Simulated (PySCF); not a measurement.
Gas-phase reaction: Au2 + 2 Cl ⇌ 2 AuCl

Energies from PySCF, thermal terms from the rigid-rotor harmonic-oscillator model, ideal gas at 1 bar. † marks an energy on the PBE0/def2-TZVP geometry and frequencies. MP2 and CCSD(T) freeze the core. Open shells (unrestricted): Cl (multiplicity 2); the rest are closed-shell singlets. Spin-orbit splitting is ignored; it lowers the true energy and changes the entropy of Cl. Au: scalar-relativistic def2 core potential, no spin-orbit coupling. MP2 isn't extrapolated to the basis-set limit. CCSD(T) isn't extrapolated to the basis-set limit. Warning, large T1 diagnostic: Au2, AuCl (CCSD(T)/def2-SVP†, CCSD(T)/def2-TZVPP†).

CCSD(T)/def2-TZVPP† gives ΔH°(298 K) = -333 kJ.

What do r2SCAN/def2-TZVP†, CCSD(T)/def2-SVP†, MP2/def2-SVP† give?

r2SCAN/def2-TZVP†: -356 kJ; CCSD(T)/def2-SVP†: -280 kJ; MP2/def2-SVP†: -255 kJ. For scale, ΔH°(298 K) is -333 kJ at this level, -380 kJ at ωB97M-V/def2-TZVP†, and runs from -434 to -241 kJ over the 18 levels computed.
